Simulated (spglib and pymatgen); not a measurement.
A powder of YAgTe2 is tetragonal.

Simulated powder pattern, Cu Kα, λ = 1.54184 Å (kinematic, ideal powder, no thermal factors, no anomalous dispersion; the 18 strongest lines at most, above 1 %, up to 2θ = 90°):

| 2θ (°) | I/Imax (%) |
|---|---|
| 25.95 | 100 |
| 27.87 | 27 |
| 31.48 | 33 |
| 33.94 | 39 |
| 35.47 | 52 |
| 42.54 | 36 |
| 42.61 | 24 |
| 44.47 | 21 |
| 46.40 | 17 |
| 48.21 | 10 |
| 51.04 | 11 |
| 52.73 | 12 |
| 61.21 | 12 |
| 67.17 | 10 |
| 68.61 | 12 |
| 73.83 | 10 |
| 74.17 | 14 |
| 79.68 | 9.4 |

Question: Index the lines and give the lattice centring and cell parameters.

Answer: Centring P, a = 7.1573 Å, b = 7.1573 Å, c = 4.6749 Å, α = 90.00°, β = 90.00°, γ = 90.00°. Lines: 25.95° (111), 27.87° (210), 31.48° (201), 33.94° (211), 35.47° (220), 42.54° (301), 42.61° (112), 44.47° (311), 46.40° (202), 48.21° (212), 51.04° (400), 52.73° (410), 61.21° (421), 67.17° (412), 68.61° (332), 73.83° (313), 74.17° (521), 79.68° (512). The structure behind the pattern has space group P-42₁m (No. 113); the lines alone need not fix it.

Structure: Materials Project mp-12903, relaxed with DFT. Worked out with spglib and pymatgen to 0.01 Å.
